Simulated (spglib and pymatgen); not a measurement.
Consider the following.

```xyz
23
Lattice="6.7181 -5.6155 0.0000 6.7181 5.6155 0.0000 -1.8747 0.0000 8.3251" Properties=species:S:1:pos:R:3 pbc="T T T"
Ag     2.4217     2.8078     4.1626
Ag     2.4217    -2.8078     4.1626
Hg     5.9159    -2.0497     6.3729
Hg     5.6457     2.0497     1.9522
Hg     5.6457    -2.0497     1.9522
Hg     5.9159     2.0497     6.3729
Hg     9.5338     0.0000     1.1006
Hg     2.0278     0.0000     7.2245
Hg     0.0000     0.0000     0.0000
P      6.6928    -3.8477     4.8202
P      4.8688     3.8477     3.5049
P      4.8688    -3.8477     3.5049
P      6.6928     3.8477     4.8202
P      5.7673     0.0000     0.5470
P      5.7943     0.0000     7.7781
P     -0.2453     0.0000     6.1789
P     11.8069     0.0000     2.1462
I      8.6061     3.3839     1.2346
I      2.9555    -3.3839     7.0905
I      2.9555     3.3839     7.0905
I      8.6061    -3.3839     1.2346
I      7.8110     0.0000     3.8703
I      3.7506     0.0000     4.4548
```

Question: Find the space group, the conventional cell and the occupied Wyckoff positions.

Answer: Monoclinic, point group 2/m, Pearson symbol mS46; the primitive cell holds 23 atoms. Sites, in one of the equivalent choices of origin:

Space group C2/m (No. 12); a = 13.4363 Å, b = 11.2310 Å, c = 8.5336 Å, α = γ = 90.00°, β = 102.69°

```json
[
 {"atom": "Ag", "site": "4f", "symmetry": "-1", "x": "0.2500", "y": "0.2500", "z": "0.5000"},
 {"atom": "Hg", "site": "8j", "symmetry": "1", "x": "0.4529", "y": "0.1825", "z": "0.2345"},
 {"atom": "Hg", "site": "4i", "symmetry": "m", "x": "0.2280", "y": "0.5000", "z": "0.1322"},
 {"atom": "Hg", "site": "2a", "symmetry": "2/m", "x": "0.0000", "y": "0.0000", "z": "0.0000"},
 {"atom": "P", "site": "8j", "symmetry": "1", "x": "0.0789", "y": "0.1574", "z": "0.5790"},
 {"atom": "P", "site": "4i", "symmetry": "m", "x": "0.4384", "y": "0.0000", "z": "0.0657"},
 {"atom": "P", "site": "4i", "symmetry": "m", "x": "0.0853", "y": "0.0000", "z": "0.7422"},
 {"atom": "I", "site": "8j", "symmetry": "1", "x": "0.1612", "y": "0.1987", "z": "0.1483"},
 {"atom": "I", "site": "4i", "symmetry": "m", "x": "0.3538", "y": "0.0000", "z": "0.5351"}
]
```

Coordinates from mp-672339 of the Materials Project (computed, not measured). Worked out with spglib and pymatgen to 0.01 Å.
